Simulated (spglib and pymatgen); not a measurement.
## YbMnGe in P-62m

Space group P-62m (No. 189); a = b = 6.853 Å, c = 4.387 Å, α = β = 90.00°, γ = 120.00°

```csv
atom,site,symmetry,x,y,z
Yb,3f,m2m,0.0000,0.5686,0.0000
Mn,3g,m2m,0.7678,0.7678,0.5000
Ge,2d,-6..,0.3333,0.6667,0.5000
Ge,1a,-62m,0.0000,0.0000,0.0000
```

Generate every atomic position in the conventional cell.

9 atoms, in fractional coordinates:

| atom | x | y | z |
|---|---|---|---|
| Yb | 0.0000 | 0.5686 | 0.0000 |
| Yb | 0.4314 | 0.4314 | 0.0000 |
| Yb | 0.5686 | 0.0000 | 0.0000 |
| Mn | 0.0000 | 0.2322 | 0.5000 |
| Mn | 0.2322 | 0.0000 | 0.5000 |
| Mn | 0.7678 | 0.7678 | 0.5000 |
| Ge | 0.3333 | 0.6667 | 0.5000 |
| Ge | 0.6667 | 0.3333 | 0.5000 |
| Ge | 0.0000 | 0.0000 | 0.0000 |

Structure: Materials Project mp-21062, relaxed with DFT. Analysis: spglib and pymatgen, 0.01 Å.
